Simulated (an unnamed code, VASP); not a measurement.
# Si (Silicon) in two plane-wave programs

One calculation is typed for both programs; each brings its own data sets and cutoff. How far apart do they land? The cell is taken from a series of VASP runs on this material, whose earlier steps may have relaxed, scaled or displaced it; both programs get it as it stands.

Main program and level: unnamed code; plane waves, with VASP 6.6.1 beside it; zone-centre phonons at PBE and zone-centre phonons at RPBE.

## (1) The starting structure

It takes space group Fd-3m (No. 227, cubic). The conventional cell has a = 5.468 Å, b = 5.468 Å, c = 5.468 Å, α = 90.00°, β = 90.00°, γ = 90.00°. Nearest to Si lie 4 Si at 2.37 Å.

## (2) VASP: zone-centre phonons, PBE

Second derivatives magnify differences that forces hide, and they need a tight electronic threshold.

Lines of VASP's logs that name or quote its potential files are left out.

Input file INCAR:

```
SYSTEM = Si
PREC = Accurate
ENCUT = 450
EDIFF = 1E-08
NELM = 100
ISMEAR = 0
SIGMA = 0.03
LREAL = .FALSE.
ALGO = Normal
GGA = PE
NBANDS = 10
LORBIT = 11
LWAVE = .FALSE.
LCHARG = .FALSE.
KPAR = 8
IBRION = 8
LEPSILON = .TRUE.
LPEAD = .TRUE.
ISIF = 2
```

Input file POSCAR:

```
Si
1.0
    0.0000000000      2.7342391359      2.7342391359
    2.7342391359      0.0000000000      2.7342391359
    2.7342391359      2.7342391359      0.0000000000
Si
2
Direct
    0.7500000000      0.7500000000      0.7500000000
    0.5000000000      0.5000000000      0.5000000000
```

Input file KPOINTS:

```
Automatic mesh
0
Gamma
10 10 10
0 0 0
```

The projector-augmented-wave data sets are Si (PBE family, release 64).

Started as:

```
$ mpirun -np 8 vasp_std
```

Numbers of over 12 decimals in the logs are rounded to 6 here.

The program printed:

```text
[banner, memory and clock lines left out]
running    8 mpi-ranks, on    1 nodes
 distrk:  each k-point on    1 cores,    8 groups
 distr:  one band on    1 cores,    1 groups

 POSCAR found type information on POSCAR Si
 POSCAR found :  1 types and       2 ions
|                                                                             |
|           W    W    AA    RRRRR   N    N  II  N    N   GGGG   !!!           |
|           W    W   A  A   R    R  NN   N  II  NN   N  G    G  !!!           |
|           W    W  A    A  R    R  N N  N  II  N N  N  G       !!!           |
|           W WW W  AAAAAA  RRRRR   N  N N  II  N  N N  G  GGG   !            |
|           WW  WW  A    A  R   R   N   NN  II  N   NN  G    G                |
|           W    W  A    A  R    R  N    N  II  N    N   GGGG   !!!           |
|                                                                             |
|     For optimal performance we recommend to set                             |
|       NCORE = 2 up to number-of-cores-per-socket                            |
|     NCORE specifies how many cores store one orbital (NPAR=cpu/NCORE).      |
|     This setting can greatly improve the performance of VASP for DFT.       |
|     The default, NCORE=1 might be grossly inefficient on modern             |
|     multi-core architectures or massively parallel machines. Do your        |
|     Unfortunately you need to use the default for GW and RPA                |
|     calculations (for HF NCORE is supported but not extensively tested      |
|     yet).                                                                   |
|                                                                             |

 LDA part: xc-table for (Slater+PW92), standard interpolation
 POSCAR, INCAR and KPOINTS ok, starting setup
 FFT: planning ... GRIDC
 FFT: planning ... GRID_SOFT
 FFT: planning ... GRID
 WAVECAR not read
 entering main loop
       N       E                     dE             d eps       ncg     rms          rms(c)
DAV:   1     0.784921789093E+01    0.78492E+01   -0.31448E+03   940   0.578E+02
DAV:   2    -0.105284759362E+02   -0.18378E+02   -0.17668E+02  1368   0.852E+01
DAV:   3    -0.110139335010E+02   -0.48546E+00   -0.48465E+00  1158   0.128E+01
DAV:   4    -0.110174842380E+02   -0.35507E-02   -0.35504E-02  1222   0.140E+00
DAV:   5    -0.110175129891E+02   -0.28751E-04   -0.28751E-04  1096   0.108E-01    0.475E+00
DAV:   6    -0.109015119889E+02    0.11600E+00   -0.68922E-02  1054   0.115E+00    0.289E+00
DAV:   7    -0.108478061737E+02    0.53706E-01   -0.13340E-01  1082   0.172E+00    0.169E-01
DAV:   8    -0.108490077816E+02   -0.12016E-02   -0.48709E-03  1072   0.410E-01    0.795E-02
DAV:   9    -0.108492075259E+02   -0.19974E-03   -0.19467E-04  1186   0.906E-02    0.570E-02
DAV:  10    -0.108492321957E+02   -0.24670E-04   -0.23881E-05  1072   0.297E-02    0.556E-03
DAV:  11    -0.108492326546E+02   -0.45888E-06   -0.14764E-06  1200   0.692E-03    0.281E-03
DAV:  12    -0.108492329016E+02   -0.24696E-06   -0.45386E-07  1010   0.440E-03    0.879E-04
DAV:  13    -0.108492329107E+02   -0.91801E-08   -0.30171E-09  1116   0.378E-04
   1 F= -.10849233E+02 E0= -.10849233E+02  d E =-.247670E-11
 Linear response reoptimize wavefunctions to high precision
DAV:   1    -0.108492329152E+02   -0.44225E-08   -0.54514E-10  1054   0.162E-04
DAV:   2    -0.108492329152E+02   -0.15234E-10   -0.74275E-12   526   0.182E-05
 Linear response to external field (no local field effect), progress :
  Direction:   1
       N       E                     dE             d eps       ncg     rms          rms(c)
RMM:   1    -0.172921357057E+01   -0.17292E+01   -0.84379E+00   560   0.401E+00
RMM:   2    -0.177505873814E+01   -0.45845E-01   -0.17806E-02   564   0.778E-01
RMM:   3    -0.177530503888E+01   -0.24630E-03   -0.25692E-04   564   0.807E-02
RMM:   4    -0.177530711150E+01   -0.20726E-05   -0.32219E-06   564   0.112E-02
RMM:   5    -0.177530714061E+01   -0.29108E-07   -0.54896E-08   563   0.137E-03
RMM:   6    -0.177530714109E+01   -0.47734E-09   -0.15009E-09   455   0.218E-04
 change of polarisation eV/A/(eV/A) component  1 :     3.551     2.079     0.381
 dielectric tensor                  component  1 :    16.716     9.203     1.685
 Linear response to external field (no local field effect), progress :
  Direction:   2
       N       E                     dE             d eps       ncg     rms          rms(c)
RMM:   1    -0.175611758399E+01   -0.17561E+01   -0.84407E+00   567   0.404E+00
RMM:   2    -0.180893425747E+01   -0.52817E-01   -0.18074E-02   564   0.776E-01
RMM:   3    -0.180918089584E+01   -0.24664E-03   -0.25483E-04   564   0.793E-02
RMM:   4    -0.180918291034E+01   -0.20145E-05   -0.31452E-06   564   0.109E-02
RMM:   5    -0.180918293940E+01   -0.29059E-07   -0.53393E-08   563   0.133E-03
RMM:   6    -0.180918293985E+01   -0.45495E-09   -0.15905E-09   448   0.210E-04
 change of polarisation eV/A/(eV/A) component  2 :     2.079     3.618    -0.469
 dielectric tensor                  component  2 :     9.203    17.015    -2.076
 Linear response to external field (no local field effect), progress :
  Direction:   3
       N       E                     dE             d eps       ncg     rms          rms(c)
RMM:   1    -0.616708626892E+00   -0.61671E+00   -0.28011E+00   529   0.281E+00
RMM:   2    -0.637694080133E+00   -0.20985E-01   -0.75578E-03   564   0.567E-01
RMM:   3    -0.637799648439E+00   -0.10557E-03   -0.11003E-04   564   0.628E-02
RMM:   4    -0.637800576628E+00   -0.92819E-06   -0.16610E-06   564   0.884E-03
RMM:   5    -0.637800592550E+00   -0.15922E-07   -0.33628E-08   563   0.116E-03
RMM:   6    -0.637800592853E+00   -0.30297E-09   -0.11788E-09   452   0.190E-04
 change of polarisation eV/A/(eV/A) component  3 :     0.381    -0.469     1.276
 dielectric tensor                  component  3 :     1.685    -2.076     6.646
 Linear response to external field, progress :
  Direction:   1
       N       E                     dE             d eps       ncg     rms          rms(c)
RMM:   1    -0.136655837501E+01   -0.13666E+01   -0.65538E+00  1170   0.362E+00
RMM:   2    -0.140675934465E+01   -0.40201E-01   -0.14601E-02  1224   0.707E-01    0.157E+00
RMM:   3    -0.137205611989E+01    0.34703E-01   -0.21533E-02  3068   0.724E-01    0.883E-01
RMM:   4    -0.142822696581E+01   -0.56171E-01   -0.24816E-02  3898   0.807E-01    0.175E-01
RMM:   5    -0.145038742896E+01   -0.22160E-01   -0.10621E-03  3180   0.213E-01    0.399E-02
RMM:   6    -0.145128073445E+01   -0.89331E-03   -0.29533E-05  3875   0.327E-02    0.196E-02
RMM:   7    -0.145215114711E+01   -0.87041E-03   -0.12614E-05  3370   0.227E-02    0.218E-03
RMM:   8    -0.145218271586E+01   -0.31569E-04   -0.23037E-07  3974   0.270E-03    0.674E-04
RMM:   9    -0.145219940621E+01   -0.16690E-04   -0.54337E-08  3696   0.150E-03    0.259E-04
RMM:  10    -0.145220258467E+01   -0.31785E-05   -0.22228E-09  3829   0.230E-04    0.960E-05
RMM:  11    -0.145220132521E+01    0.12595E-05   -0.10908E-08  2871   0.468E-05    0.195E-05
RMM:  12    -0.145220152644E+01   -0.20123E-06   -0.67652E-08  2175   0.405E-05    0.221E-06
 change of polarisation eV/A/(eV/A) component  1 :     2.679     1.315     0.328
 dielectric tensor                  component  1 :    12.856     5.821     1.452
 Linear response to external field, progress :
  Direction:   2
       N       E                     dE             d eps       ncg     rms          rms(c)
RMM:   1    -0.136756772545E+01   -0.13676E+01   -0.65605E+00  1174   0.363E+00
RMM:   2    -0.140754686784E+01   -0.39979E-01   -0.14427E-02  1224   0.706E-01    0.157E+00
RMM:   3    -0.137273461841E+01    0.34812E-01   -0.21578E-02  3068   0.725E-01    0.883E-01
RMM:   4    -0.142890937202E+01   -0.56175E-01   -0.24853E-02  3913   0.807E-01    0.175E-01
RMM:   5    -0.145108272871E+01   -0.22173E-01   -0.10626E-03  3183   0.213E-01    0.399E-02
RMM:   6    -0.145197805514E+01   -0.89533E-03   -0.29516E-05  3885   0.327E-02    0.196E-02
RMM:   7    -0.145284734263E+01   -0.86929E-03   -0.12638E-05  3381   0.227E-02    0.219E-03
RMM:   8    -0.145287913092E+01   -0.31788E-04   -0.23139E-07  3995   0.270E-03    0.676E-04
RMM:   9    -0.145289574487E+01   -0.16614E-04   -0.61404E-08  3709   0.150E-03    0.261E-04
RMM:  10    -0.145289893872E+01   -0.31938E-05   -0.25557E-08  3849   0.230E-04    0.960E-05
RMM:  11    -0.145289767171E+01    0.12670E-05   -0.66014E-09  2896   0.469E-05    0.196E-05
RMM:  12    -0.145289787565E+01   -0.20394E-06   -0.38932E-08  2184   0.408E-05    0.223E-06
 change of polarisation eV/A/(eV/A) component  2 :     1.205     2.680    -0.114
 dielectric tensor                  component  2 :     5.331    12.862    -0.503
 Linear response to external field, progress :
  Direction:   3
       N       E                     dE             d eps       ncg     rms          rms(c)
RMM:   1    -0.136798260217E+01   -0.13680E+01   -0.65648E+00  1175   0.363E+00
RMM:   2    -0.140756026701E+01   -0.39578E-01   -0.14396E-02  1224   0.705E-01    0.157E+00
RMM:   3    -0.137275408530E+01    0.34806E-01   -0.21575E-02  3068   0.725E-01    0.883E-01
RMM:   4    -0.142893557197E+01   -0.56181E-01   -0.24850E-02  3911   0.807E-01    0.175E-01
RMM:   5    -0.145110843578E+01   -0.22173E-01   -0.10624E-03  3179   0.213E-01    0.399E-02
RMM:   6    -0.145200418243E+01   -0.89575E-03   -0.29506E-05  3886   0.327E-02    0.196E-02
RMM:   7    -0.145287328906E+01   -0.86911E-03   -0.12635E-05  3381   0.227E-02    0.219E-03
RMM:   8    -0.145290508784E+01   -0.31799E-04   -0.23008E-07  3996   0.270E-03    0.676E-04
RMM:   9    -0.145292168528E+01   -0.16597E-04   -0.53409E-08  3705   0.150E-03    0.261E-04
RMM:  10    -0.145292487833E+01   -0.31930E-05    0.15494E-09  3842   0.230E-04    0.960E-05
RMM:  11    -0.145292361387E+01    0.12645E-05    0.45861E-09  2908   0.469E-05    0.196E-05
RMM:  12    -0.145292381680E+01   -0.20293E-06    0.31528E-08  2188   0.408E-05    0.226E-06
 change of polarisation eV/A/(eV/A) component  3 :     0.198     0.858     2.680
 dielectric tensor                  component  3 :     0.876     3.796    12.862
 Linear response DOF=           1
 Linear response progress:
  Degree of freedom:   1/  1
       N       E                     dE             d eps       ncg     rms          rms(c)
RMM:   1    -0.193751186950E-01   -0.19375E-01    0.12634E-02  7709   0.855E-01
RMM:   2    -0.172142059924E-01    0.21609E-02   -0.43891E-04  5291   0.174E-01    0.912E-02
RMM:   3    -0.172379235054E-01   -0.23718E-04    0.87610E-06  5538   0.345E-02    0.538E-02
RMM:   4    -0.173867304285E-01   -0.14881E-03   -0.56588E-05  5472   0.331E-02    0.639E-03
RMM:   5    -0.173579938298E-01    0.28737E-04   -0.23482E-05  5674   0.762E-03    0.201E-03
RMM:   6    -0.173547911105E-01    0.32027E-05   -0.31094E-06  5767   0.108E-03    0.132E-03
RMM:   7    -0.173531999070E-01    0.15912E-05   -0.41888E-07  5667   0.804E-04    0.698E-05
RMM:   8    -0.173533277731E-01   -0.12787E-06   -0.87852E-08  5920   0.978E-05    0.432E-05
RMM:   9    -0.173532525924E-01    0.75181E-07   -0.50056E-08  5756   0.724E-05    0.504E-06
RMM:  10    -0.173532470607E-01    0.55316E-08    0.17575E-08  6149   0.117E-05    0.651E-06
 first order change of Fermi-energy   0.11262E-03
 force on displaced ion       1 direction 1 : -13.047   0.000   0.000
 Born effective charge ion    1 direction 1 :  -0.002   0.000   0.000
 Born effective charges drift removed
 Linear response finished
```

Hardware: 8 MPI ranks of Intel Xeon 6975P-C (Granite Rapids), shared host.

From OUTCAR (step 2):

```text
ion  position               nearest neighbor table
   1  0.750  0.750  0.750-   2 2.37   2 2.37   2 2.37   2 2.37
   2  0.500  0.500  0.500-   1 2.37   1 2.37   1 2.37   1 2.37

  LATTYP: Found a face centered cubic cell.
 ALAT       =     5.4684782718

 Subroutine GETGRP returns: Found 48 space group operations
 (whereof 24 operations were pure point group operations)

The static configuration has the point symmetry T_d .
 The point group associated with its full space group is O_h .

 Found     47 irreducible k-points:

   k-points           NKPTS =     47   k-points in BZ     NKDIM =     47   number of bands    NBANDS=     10

   dimension x,y,z NGX =    28 NGY =   28 NGZ =   28
   dimension x,y,z NGXF=    56 NGYF=   56 NGZF=   56

   ENCUT  =  450.0 eV  33.07 Ry    5.75 a.u.   6.69  6.69  6.69*2*pi/ulx,y,z

   NELECT =       8.0000    total number of electrons

 k-points in reciprocal lattice and weights: Automatic mesh
   0.00000000  0.00000000  0.00000000       0.001
   0.10000000  0.00000000  0.00000000       0.008
   0.20000000  0.00000000  0.00000000       0.008
   0.30000000  0.00000000  0.00000000       0.008
   0.40000000  0.00000000  0.00000000       0.008
   0.50000000  0.00000000  0.00000000       0.004
   0.10000000  0.10000000  0.00000000       0.006
   0.20000000  0.10000000  0.00000000       0.024
   0.30000000  0.10000000  0.00000000       0.024
[...]
-0.30000000  0.40000000  0.20000000       0.024
  -0.30000000  0.50000000  0.20000000       0.012

 average (electrostatic) potential at core
       1 -83.4803       2 -83.4803

  Total        0.0011870      0.0011870      0.0011870      0.0000000     -0.0000000      0.0000000
  in kB        0.0465166      0.0465166      0.0465166      0.0000000     -0.0000000      0.0000000
  external PRESSURE =       0.0465166 kB  Pullay stress =       0.0000000 kB

  energy-cutoff  :      450.00
  volume of cell :       40.88
      direct lattice vectors                 reciprocal lattice vectors
     0.000000000  2.734239136  2.734239136    -0.182866229  0.182866229  0.182866229
     2.734239136  0.000000000  2.734239136     0.182866229 -0.182866229  0.182866229
     2.734239136  2.734239136  0.000000000     0.182866229  0.182866229 -0.182866229

 POSITION                                       TOTAL-FORCE (eV/Angst)
 -----------------------------------------------------------------------------------
      4.10136      4.10136      4.10136         0.000000      0.000000      0.000000
      2.73424      2.73424      2.73424        -0.000000     -0.000000     -0.000000
 -----------------------------------------------------------------------------------
    total drift:                                0.000000      0.000000     -0.000000

 MACROSCOPIC STATIC DIELECTRIC TENSOR (including local field effects in DFT)
 ------------------------------------------------------
          12.860065     0.000000    -0.000000
          -0.000000    12.860065     0.000000
           0.000000     0.000000    12.860065
 ------------------------------------------------------

 PIEZOELECTRIC TENSOR (including local field effects)  for field in x, y, z        (C/m^2)
          XX          YY          ZZ          XY          YZ          ZX
  --------------------------------------------------------------------------------
  x     0.00000    -0.00000    -0.00000    -0.00000     0.00000    -0.00000
  y    -0.00000     0.00000    -0.00000    -0.00000     0.00000     0.00000
  z     0.00000     0.00000     0.00000    -0.00000    -0.00000    -0.00000

 BORN EFFECTIVE CHARGES (including local field effects) (in |e|, cummulative output)
 ---------------------------------------------------------------------------------
 ion    1
    1    -0.00000     0.00000     0.00000
    2     0.00000    -0.00000     0.00000
    3     0.00000     0.00000    -0.00000
 ion    2
    1     0.00000     0.00000    -0.00000
    2     0.00000     0.00000     0.00000
    3     0.00000    -0.00000     0.00000

 Eigenvectors and eigenvalues of the dynamical matrix
 ----------------------------------------------------

   1 f  =   15.069074 THz    94.681786 2PiTHz  502.650213 cm-1    62.320656 meV
             X         Y         Z           dx          dy          dz
      4.101359  4.101359  4.101359     0.000000   -0.707107    0.000000
      2.734239  2.734239  2.734239     0.000000    0.707107    0.000000

   2 f  =   15.069074 THz    94.681786 2PiTHz  502.650213 cm-1    62.320656 meV
             X         Y         Z           dx          dy          dz
      4.101359  4.101359  4.101359    -0.707107    0.000000    0.000000
      2.734239  2.734239  2.734239     0.707107    0.000000    0.000000

   3 f  =   15.069074 THz    94.681786 2PiTHz  502.650213 cm-1    62.320656 meV
             X         Y         Z           dx          dy          dz
      4.101359  4.101359  4.101359     0.000000    0.000000   -0.707107
      2.734239  2.734239  2.734239     0.000000    0.000000    0.707107

   4 f  =    0.000000 THz     0.000000 2PiTHz    0.000000 cm-1     0.000000 meV
             X         Y         Z           dx          dy          dz
      4.101359  4.101359  4.101359     0.707107    0.000000    0.000000
      2.734239  2.734239  2.734239     0.707107    0.000000    0.000000

   5 f  =    0.000000 THz     0.000000 2PiTHz    0.000000 cm-1     0.000000 meV
             X         Y         Z           dx          dy          dz
      4.101359  4.101359  4.101359     0.000000    0.707107    0.000000
      2.734239  2.734239  2.734239     0.000000    0.707107    0.000000

   6 f  =    0.000000 THz     0.000000 2PiTHz    0.000000 cm-1     0.000000 meV
             X         Y         Z           dx          dy          dz
      4.101359  4.101359  4.101359     0.000000    0.000000    0.707107
      2.734239  2.734239  2.734239     0.000000    0.000000    0.707107

 MACROSCOPIC STATIC DIELECTRIC TENSOR IONIC CONTRIBUTION
 ------------------------------------------------------
           0.000000     0.000000    -0.000000
           0.000000     0.000000    -0.000000
          -0.000000    -0.000000     0.000000
 ------------------------------------------------------

 ELASTIC MODULI CONTR FROM IONIC RELAXATION (kBar)
 Direction    XX          YY          ZZ          XY          YZ          ZX
 --------------------------------------------------------------------------------
 XX          -0.0000      0.0000      0.0000      0.0000      0.0000      0.0000
 YY           0.0000     -0.0000     -0.0000      0.0000     -0.0000      0.0000
 ZZ           0.0000     -0.0000     -0.0000      0.0000     -0.0000      0.0000
 XY           0.0000      0.0000      0.0000   -229.3701      0.0000      0.0000
 YZ           0.0000     -0.0000     -0.0000      0.0000   -229.3701      0.0000
 ZX           0.0000      0.0000      0.0000      0.0000      0.0000   -229.3701
 --------------------------------------------------------------------------------

 PIEZOELECTRIC TENSOR IONIC CONTR  for field in x, y, z        (C/m^2)
          XX          YY          ZZ          XY          YZ          ZX
  --------------------------------------------------------------------------------
  x    -0.00000     0.00000     0.00000    -0.00000     0.00000     0.00000
  y    -0.00000    -0.00000    -0.00000     0.00000     0.00000     0.00000
  z     0.00000     0.00000    -0.00000     0.00000     0.00000    -0.00000
```

(Continued in part 2 of 2.)

[Lines on the potential files, build, host, timing and source positions are cut from VASP's logs without a mark.]

[Logs are printed without paths, hosts, clocks, repeated set-up lines and the standing remarks that a program may print on its own settings, such as how far it seeks lower states.]

[Hosts, paths, dates, database ids (printed as entryN), source tags and the programs' standing remarks are cut or masked in the printed files.]
